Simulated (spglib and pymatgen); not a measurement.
Space group R-3m, hexagonal axes (No. 166); a = b = 3.4754 Å, c = 16.2429 Å, α = β = 90.00°, γ = 120.00°

```tsv
atom	site	symmetry	x	y	z
Tl	3b	-3m	0.0000	0.0000	0.5000
Hg	3a	-3m	0.0000	0.0000	0.0000
```

### Question
How many optical modes are there at Γ, of which symmetry, and which show in IR and Raman spectra?

### Answer
Point group -3m, 2 atoms in the primitive cell, 6 modes. Γ = 2A2u + 2Eu. Acoustic: A2u + Eu. IR active: A2u + Eu. Raman active: none. Silent: none. (Labels as in phonopy's character tables, standard setting.)

### Question
Can this crystal be polar, piezoelectric or chiral, and how many independent tensor components has it?

### Answer
Point group: -3m
Centre of inversion: yes
Chiral (Sohncke) group: no
Spontaneous polarisation: forbidden
Dielectric tensor: 2 independent; non-zero ε11, ε22, ε33
Piezoelectric tensor: all zero
Elastic tensor: 6 independent; non-zero C11, C12, C13, C14, C22, C23, C24, C33, C44, C55, C56, C66

(Cartesian frame: a along x, b in the xy plane; Voigt indices.)

Coordinates from mp-1216519 of the Materials Project (computed, not measured). (spglib and pymatgen; tolerance 0.01 Å.)
